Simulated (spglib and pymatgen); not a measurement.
Simulated powder pattern, Co Kα, λ = 1.79026 Å (kinematic, ideal powder, no thermal factors, no anomalous dispersion; the 14 strongest lines at most, above 1 %, up to 2θ = 90°):

| 2θ (°) | I/Imax (%) |
|---|---|
| 16.83 | 25 |
| 21.88 | 44 |
| 27.86 | 15 |
| 31.26 | 80 |
| 34.03 | 21 |
| 39.71 | 100 |
| 40.92 | 26 |
| 41.01 | 30 |
| 44.95 | 23 |
| 59.32 | 19 |
| 62.47 | 18 |
| 73.84 | 18 |
| 79.36 | 15 |
| 83.00 | 13 |

Task: Pick the candidate that matches the pattern.
A. SrPb, Cmcm (No. 63), a = 5.1106 Å, b = 12.2363 Å, c = 4.6829 Å, α = β = γ = 90.00°
B. SrBr2, Pnma (No. 62), a = 11.3959 Å, b = 4.7375 Å, c = 7.8334 Å, α = β = γ = 90.00°
C. SrO, Fm-3m (No. 225), a = b = c = 5.1676 Å, α = β = γ = 90.00°
D. Sr2Pb3, P4/mbm (No. 127), a = b = 8.3495 Å, c = 5.0014 Å, α = β = γ = 90.00°

Result: A, SrPb, Cmcm (No. 63), a = 5.1106 Å, b = 12.2363 Å, c = 4.6829 Å, α = β = γ = 90.00°

Other candidates: SrBr2, DFT-relaxed, Materials Project mp-567744; SrO, DFT-relaxed, Materials Project mp-2472; Sr2Pb3, DFT-relaxed, Materials Project mp-669913.

Coordinates from mp-21093 of the Materials Project (computed, not measured). Worked out with spglib and pymatgen to 0.01 Å.
